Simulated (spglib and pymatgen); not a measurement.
## NaTaAl(PO4)3: one structure

A powder of NaTaAl(PO4)3 is trigonal.

Simulated powder pattern, Cu Kα, λ = 1.54184 Å (kinematic, ideal powder, no thermal factors, no anomalous dispersion; the 18 strongest lines at most, above 1 %, up to 2θ = 90°):

| 2θ (°) | I/Imax (%) |
|---|---|
| 14.37 | 100 |
| 19.98 | 70 |
| 20.78 | 76 |
| 24.03 | 46 |
| 25.36 | 29 |
| 28.98 | 44 |
| 31.97 | 70 |
| 33.00 | 25 |
| 35.93 | 21 |
| 36.40 | 26 |
| 44.09 | 19 |
| 46.03 | 22 |
| 47.18 | 13 |
| 49.21 | 24 |
| 52.58 | 17 |
| 55.66 | 13 |
| 56.99 | 19 |
| 62.73 | 17 |

What lattice and cell parameters give these lines?

Centring R, a = 8.550 Å, b = 8.550 Å, c = 22.225 Å, α = 90.00°, β = 90.00°, γ = 120.00°. Lines: 14.37° (0 1 -1 2), 19.98° (1 0 -1 4), 20.78° (1 1 -2 0), 24.03° (1 1 -2 3), 25.36° (2 0 -2 2), 28.98° (0 2 -2 4), 31.97° (1 1 -2 6), 33.00° (1 2 -3 2), 35.93° (2 1 -3 4), 36.40° (3 0 -3 0), 44.09° (0 3 -3 6)+(3 0 -3 6), 46.03° (1 2 -3 8), 47.18° (1 3 -4 4), 49.21° (2 2 -4 6), 52.58° (2 1 -3 10), 55.66° (3 1 -4 8), 56.99° (4 1 -5 0), 62.73° (4 1 -5 6)+(1 4 -5 6). The structure behind the pattern has space group R3c, hexagonal axes (No. 161); the lines alone need not fix it.

The structure is the DFT-relaxed one (GGA, GGA+U or r2SCAN) of Materials Project entry mp-2713437. (spglib and pymatgen; tolerance 0.01 Å.)
